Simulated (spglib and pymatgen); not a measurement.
Space group P2₁2₁2₁ (No. 19); a = 6.3975 Å, b = 6.7421 Å, c = 17.8420 Å, α = 90.00°, β = 90.00°, γ = 90.00°

```csv
atom,site,symmetry,x,y,z
Cs,4a,1,0.0026,0.0073,0.0321
Tb,4a,1,0.2925,0.4820,0.2282
Si,4a,1,0.2101,0.0165,0.3332
S,4a,1,0.0543,0.5121,0.0958
S,4a,1,0.1104,0.0697,0.2206
S,4a,1,0.4301,0.2497,0.3534
S,4a,1,0.6031,0.2540,0.1547
```

Task: Which reflections appear in the electron diffraction pattern down [010]?

Result: one of each Friedel pair, out to 0.35 1/Å (kinematic intensities, thin crystal, no double diffraction; above 0.5 % of the strongest):

| hkl | g (1/Å) | d (Å) | I (%) |
|---|---|---|---|
| 002 | 0.112 | 8.921 | 36 |
| 102 | 0.192 | 5.199 | 4.1 |
| 1 0 -2 | 0.192 | 5.199 | 4.1 |
| 004 | 0.224 | 4.461 | 20 |
| 103 | 0.230 | 4.356 | 23 |
| 1 0 -3 | 0.230 | 4.356 | 23 |
| 200 | 0.313 | 3.199 | 12 |
| 201 | 0.318 | 3.149 | 12 |
| 2 0 -1 | 0.318 | 3.149 | 12 |
| 105 | 0.321 | 3.116 | 75 |
| 1 0 -5 | 0.321 | 3.116 | 75 |
| 202 | 0.332 | 3.011 | 100 |
| 2 0 -2 | 0.332 | 3.011 | 100 |
| 006 | 0.336 | 2.974 | 1.3 |
| 203 | 0.355 | 2.817 | 9.8 |
| 2 0 -3 | 0.355 | 2.817 | 9.8 |

Structure: Materials Project mp-1194142, relaxed with DFT. Analysis: spglib and pymatgen, 0.01 Å.
